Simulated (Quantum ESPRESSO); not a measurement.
Field gradients of Rb2NaYBr6 from a PBE PAW density (pw.x of a modified build of Quantum ESPRESSO, JTH datasets) with the all-electron reconstruction of Petrilli and co-workers. The input of pw.x:

```
&CONTROL
  calculation = 'scf'
  prefix = 'x'
  pseudo_dir = './pseudo'
  outdir = './out'
  tprnfor = .true.
/
&SYSTEM
  ibrav = 0
  nat = 10
  ntyp = 4
  ecutwfc = 60
  ecutrho = 240
  occupations = 'fixed'
  nbnd = 44
/
&ELECTRONS
  conv_thr = 1e-11
/
ATOMIC_SPECIES
Rb 85.468 Rb.GGA_PBE-JTH.UPF
Na 22.990 Na.GGA_PBE-JTH.UPF
Y 88.906 Y.GGA_PBE-JTH.UPF
Br 79.904 Br.GGA_PBE-JTH.UPF
CELL_PARAMETERS angstrom
   -0.000000000000     5.651642700000     5.822904600000
    5.651642700000    -0.000000000000     5.822904600000
    5.651642700000     5.651642700000     0.000000000000
ATOMIC_POSITIONS crystal
Rb     0.750000000000     0.750000000000     0.750000000000
Rb     0.250000000000     0.250000000000     0.250000000000
Na     0.500000000000     0.500000000000     0.500000000000
Y     -0.000000000000    -0.000000000000    -0.000000000000
Br     0.754476217300     0.245523782700     0.245523782700
Br     0.245523782700     0.754476217300     0.754476217300
Br     0.245523782700     0.754476217300     0.245523782700
Br     0.754476217300     0.245523782700     0.754476217300
Br     0.241055357000     0.241055357000     0.758944643000
Br     0.758944643000     0.758944643000     0.241055357000
K_POINTS automatic
4 4 4 0 0 0
```
The cell was made here from a computed Materials Project entry: strained by +2 % along the cube axis and by -1 % across it, atoms relaxed (PBE without dispersion, pw.x of Quantum ESPRESSO, symmetry kept). The parent is Rb2NaYBr6 in Fm-3m; whether this form has been observed was not checked. Stability against distortions was not tested. The run has no spin polarisation.

Vzz is the sum of three terms, each taken along its main axis: the smooth valence density, the ions (nucleus and frozen core) with the augmentation charges of all other spheres, and the all-electron minus smooth density in the atom's own sphere. The split hangs on the datasets.  Cores are frozen. Against all-electron runs on small test molecules, this scheme's |Vzz| missed by −5 % on Br. Na, Y had no test against all-electron runs.

```
site                    smooth valence density  ions and other spheres  own sphere  Vzz (a.u.)
----------------------  ----------------------  ----------------------  ----------  ----------
Na (atom 3)                              0.031                  -0.029           ?           ?
Y (atom 4)                               0.008                  -0.008           ?           ?
Br1 (atoms 5, 6, 7, 8)                  -0.171                   0.194           ?           ?
Br2 (atoms 9, 10)                       -0.154                   0.177           ?           ?
```

### Question
Fill in the missing entries.

### Answer

- Na (atom 3), own sphere: 0.034
- Na (atom 3), Vzz (a.u.): 0.036
- Y (atom 4), own sphere: 0.102
- Y (atom 4), Vzz (a.u.): 0.103
- Br1 (atoms 5, 6, 7, 8), own sphere: 0.905
- Br1 (atoms 5, 6, 7, 8), Vzz (a.u.): 0.927
- Br2 (atoms 9, 10), own sphere: 0.929
- Br2 (atoms 9, 10), Vzz (a.u.): 0.953
